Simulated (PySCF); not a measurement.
Gas-phase reaction: 3 (CH3)3SiH + C3H4 (propyne) = c-Si3H6 + 4 C3H7 (n-propyl)

Energies from PySCF, thermal terms from the rigid-rotor harmonic-oscillator model, ideal gas at 1 bar. † marks an energy on the PBE0/def2-TZVP geometry and frequencies; other levels use their own. MP2 freezes the core. 6-31G* has spherical d functions here. Open shells (unrestricted): C3H7 (n-propyl) (multiplicity 2); the rest are closed-shell singlets. B3LYP is the form with VWN-RPA correlation. c-Si3H6: computed as isolated molecules; such fragments, hydroxides, amides, oligomers or adducts are transient or little studied in the gas. MP2 isn't extrapolated to the basis-set limit.

MP2/def2-TZVPP† gives ΔH°(298 K) = 979 kJ.

Task: What do M06-2X/def2-TZVP†, B3LYP/6-31G*, PBE/def2-TZVP† give?

Result: M06-2X/def2-TZVP†: 932 kJ; B3LYP/6-31G*: 809 kJ; PBE/def2-TZVP†: 842 kJ. For scale, ΔH°(298 K) is 979 kJ at this level, 940 kJ at ωB97M-V/def2-TZVP†, and runs from 646 to 979 kJ over the 18 levels computed.
